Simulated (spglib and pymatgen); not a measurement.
This cell was written in a non-standard basis with a shifted origin.

```
K3InP2
1.0
    3.83844     7.26110    -3.39988
   -3.83844    -7.26110    10.19963
    3.83844    -7.26110     3.39988
In K P
2 6 4
Direct
  0.69162   0.69889   0.97204
  0.19162   0.19889   0.97204
  0.69162   0.19889   0.47204
  0.19162   0.69889   0.47204
  0.37324   0.76478   0.95599
  0.60968   0.63300   0.58777
  0.27356   0.26478   0.35631
  0.51000   0.13300   0.98809
  0.93737   0.85206   0.25828
  0.05855   0.35206   0.87946
  0.94587   0.04572   0.68580
  0.82469   0.54572   0.06462
```

### Question
What is the symmetry of this crystal? Give space group, standard cell and sites.

### Answer
Orthorhombic, point group mmm, Pearson symbol oI24; the primitive cell holds 12 atoms. Sites, in one of the equivalent choices of origin:

Space group Ibam (No. 72); a = 7.6769 Å, b = 14.5222 Å, c = 6.7998 Å, α = β = γ = 90.00°

| atom | site | symmetry | x | y | z |
|---|---|---|---|---|---|
| K | 8j | ..m | 0.2002 | 0.1841 | 0.0000 |
| K | 4b | 222 | 0.0000 | 0.5000 | 0.2500 |
| In | 4a | 222 | 0.0000 | 0.0000 | 0.2500 |
| P | 8j | ..m | 0.3106 | 0.4032 | 0.0000 |

Structure: Materials Project mp-20256, relaxed with DFT. Worked out with spglib and pymatgen to 0.01 Å.
